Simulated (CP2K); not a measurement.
CP2K 2026.2, DFT, PBE, Gaussian and plane waves, DZVP-MOLOPT bases, GTH-PBE potentials: diamond-structure Si, atoms displaced (Si64), 64 atoms. Basis and mesh were picked for this test and aren't claimed converged.

| Property | Value |
|---|---|
| cell | 10.86, 10.86, 10.86 Å; 90, 90, 90° |
| distance to the nearest atom | 2.25 to 2.37 Å |
| task | scf |
| basis | Si=DZVP-MOLOPT-SR-GTH-q4 |
| GLOBAL/RUN_TYPE | ENERGY_FORCE |
| GLOBAL/PRINT_LEVEL | LOW |
| QS/METHOD | GPW |
| QS/EPS_DEFAULT | 1e-12 |
| MGRID/CUTOFF | 280 Ry |
| MGRID/REL_CUTOFF | 50 Ry |
| SCF/SCF_GUESS | ATOMIC |
| SCF/EPS_SCF | 1e-06 |
| SCF/MAX_SCF | 25 |
| SCF/OT/MINIMIZER | DIIS |
| SCF/OT/PRECONDITIONER | FULL_SINGLE_INVERSE |
| SCF/OUTER_SCF/MAX_SCF | 12 |
| SCF/OUTER_SCF/EPS_SCF | 1e-06 |
| GLOBAL/PREFERRED_DIAG_LIBRARY | ELPA (default) |
| SCF/OT/ALGORITHM | STRICT (default) |
| SCF/OT/N_HISTORY_VEC | 7 (default) |
| MGRID/NGRIDS | 4 (default) |
| basis functions | 832 |

Hardware: Intel Xeon 6 (Granite Rapids), 96 cores on 1 socket, 2 hardware threads a core, 3 L3 cache groups, 3 NUMA nodes.

Wall times, medians of two to five repeats, each run alone on the node (launch to exit). Unless noted, each process is bound to its own block of adjacent cores. The build: conda-forge: MPICH, OpenMP, OpenBLAS, FFTW, ScaLAPACK, ELPA, COSMA, DBCSR on BLAS; another build can shift the numbers. Scratch files lie in a memory file system.

Started as
```bash
OMP_NUM_THREADS=1 mpirun -np 32 cp2k.psmp -i run.inp
```
(32 ranks) it takes 11 s and 53 SCF steps (line-search steps included).

Task: How long does it take after this change: 2 ranks × 16 threads?

Result: About 15 s (2 runs within 1 %): 1.4× as long. The largest move is in FFTs and plane-wave array work (fft*, pw_*): 1.2 s to 3.5 s. Change in the result: energy under 0.001 meV/atom, forces (largest component) under 0.001 meV/Å.
